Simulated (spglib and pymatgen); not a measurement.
Li3Mg: a form to analyse

Li₃Mg has the cubic space group Pm-3m (No. 221), the Cu3Au type structure, Pearson symbol cP4. Conventional cell: a = 4.303 Å, b = 4.303 Å, c = 4.303 Å, α = 90.00°, β = 90.00°, γ = 90.00°. Li on 3c is surrounded by 8 Li at 3.043 Å and 4 Mg at 3.043 Å (cuboctahedral). Mg on 1a has 12 Li at 3.043 Å (cuboctahedral). (Neighbours: up to the widest gap in distance over summed covalent radii, below 1.35, at either atom.)

Q: Compute the powder pattern for Cu Kα radiation (λ = 1.54184 Å).

A: Simulated powder pattern, Cu Kα, λ = 1.54184 Å (kinematic, ideal powder, no thermal factors, no anomalous dispersion; the 30 strongest lines at most, above 1 %, up to 2θ = 90°):

```json
[
 {"2θ (°)": "20.64", "d (Å)": "4.303", "I/Imax (%)": "82", "hkl": "(100)"},
 {"2θ (°)": "29.35", "d (Å)": "3.043", "I/Imax (%)": "67", "hkl": "(110)"},
 {"2θ (°)": "36.15", "d (Å)": "2.485", "I/Imax (%)": "100", "hkl": "(111)"},
 {"2θ (°)": "41.99", "d (Å)": "2.152", "I/Imax (%)": "49", "hkl": "(200)"},
 {"2θ (°)": "47.23", "d (Å)": "1.925", "I/Imax (%)": "34", "hkl": "(210)"},
 {"2θ (°)": "52.06", "d (Å)": "1.757", "I/Imax (%)": "25", "hkl": "(211)"},
 {"2θ (°)": "60.89", "d (Å)": "1.521", "I/Imax (%)": "31", "hkl": "(220)"},
 {"2θ (°)": "65.02", "d (Å)": "1.434", "I/Imax (%)": "15", "hkl": "(221)+(300)"},
 {"2θ (°)": "69.01", "d (Å)": "1.361", "I/Imax (%)": "10", "hkl": "(310)"},
 {"2θ (°)": "72.90", "d (Å)": "1.298", "I/Imax (%)": "35", "hkl": "(311)"},
 {"2θ (°)": "76.71", "d (Å)": "1.242", "I/Imax (%)": "9.9", "hkl": "(222)"},
 {"2θ (°)": "80.47", "d (Å)": "1.194", "I/Imax (%)": "6.2", "hkl": "(320)"},
 {"2θ (°)": "84.18", "d (Å)": "1.150", "I/Imax (%)": "11", "hkl": "(321)"}
]
```

The structure is the DFT-relaxed one (GGA, GGA+U or r2SCAN) of Materials Project entry mp-976254. By spglib and pymatgen, symprec 0.01 Å.
